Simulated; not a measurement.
Isomers of GeH4Se2, B3LYP-D3(BJ)/def2-TZVP minima from an xTB search, which can miss the lowest.
Isomer 1, SMILES [SeH][GeH2][SeH] (charge 0, multiplicity 1):
```xyz
7

Se     1.79376     0.22017     1.00544
Ge    -0.12252    -0.69416    -0.05603
Se    -1.58214     0.97193    -0.90953
H      2.19230     0.96938    -0.19662
H     -0.79728    -1.54119     1.03413
H      0.25257    -1.54019    -1.28272
H     -1.73669     1.61407     0.40534
```
Isomer 2, SMILES [GeH3][Se][SeH] (charge 0, multiplicity 1):
| atom | x (Å) | y (Å) | z (Å) |
|---|---|---|---|
| Ge | -1.0808 | -0.2945 | -0.2651 |
| Se | 0.9490 | 0.4502 | -1.2743 |
| Se | 1.9910 | 1.2386 | 0.6980 |
| H | -1.9567 | -0.8257 | -1.4139 |
| H | -0.7626 | -1.4117 | 0.7400 |
| H | -1.7578 | 0.8872 | 0.4430 |
| H | 2.6179 | -0.0441 | 1.0723 |

Frozen-core correlation. Filled d and f shells under p-block atoms count as core. MP2 and its Hartree–Fock in cc-pVQZ are density fitted.

Run with an electronic-structure code.

The energy of isomer 2 above isomer 1 is E(isomer 2) − E(isomer 1). Total energies (hartree):

| level | isomer 2 | isomer 1 |
|---|---|---|
| HF/cc-pVTZ | -6877.5427873 | -6877.5658605 |
| MP2/cc-pVTZ | -6877.9725503 | -6877.9960578 |
| HF/cc-pVQZ | -6877.5531085 | -6877.5760760 |
| MP2/cc-pVQZ | -6878.0211701 | -6878.0443223 |
| CCSD(T)/cc-pVTZ | -6878.0428427 | -6878.0653506 |

**Question.** Work out the energy of isomer 2 above isomer 1 at the basis-set limit: extrapolate the MP2 correlation part as X⁻³, take Hartree–Fock from the larger set, and add the CCSD(T) − MP2 difference of cc-pVTZ.

**Answer.** 
1. Differences (1 hartree = 627.509 kcal/mol): HF/cc-pVTZ 14.479; MP2/cc-pVTZ 14.751; HF/cc-pVQZ 14.412; MP2/cc-pVQZ 14.528; CCSD(T)/cc-pVTZ 14.124.
2. Correlation parts, MP2 less HF: 0.273 in cc-pVTZ (X = 3), 0.116 in cc-pVQZ (X = 4).
3. Limit (4³·(0.116) − 3³·(0.273))/(4³ − 3³) = 0.002; with HF/cc-pVQZ it gives 14.414.
4. CCSD(T) less MP2 in cc-pVTZ: -0.627.
Result: 13.79 kcal/mol, against 14.75 at MP2/cc-pVTZ. It is an estimate of this method's limit, not of the exact value.
